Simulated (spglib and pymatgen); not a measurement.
Space group P-6m2 (No. 187); a = b = 5.3699 Å, c = 4.4361 Å, α = β = 90.00°, γ = 120.00°

```json
[
 {"atom": "Ce", "site": "1a", "symmetry": "-6m2", "x": "0.0000", "y": "0.0000", "z": "0.0000"},
 {"atom": "Rh", "site": "1c", "symmetry": "-6m2", "x": "0.3333", "y": "0.6667", "z": "0.0000"},
 {"atom": "Pt", "site": "1e", "symmetry": "-6m2", "x": "0.6667", "y": "0.3333", "z": "0.0000"},
 {"atom": "Pt", "site": "3k", "symmetry": "mm2", "x": "0.0013", "y": "0.5007", "z": "0.5000"}
]
```

**Question.** Describe the stacking of atomic layers parallel to (110) and the surface mesh of an ideal cut.

**Answer.** Surface mesh 4.436 Å × 9.301 Å, angle 90.0°, area 41.26 Å². The stacking repeats (up to a lateral shift) every 2.685 Å. Layers (atoms within 0.1 Å grouped), per mesh:

```tsv
layer	height (Å)	atoms	gap to next (Å)
1	0.01	Pt2	1.34
2	1.35	Ce Pt2 Rh	1.34
```

Coordinates from mp-1226629 of the Materials Project (computed, not measured). By spglib and pymatgen, symprec 0.01 Å.
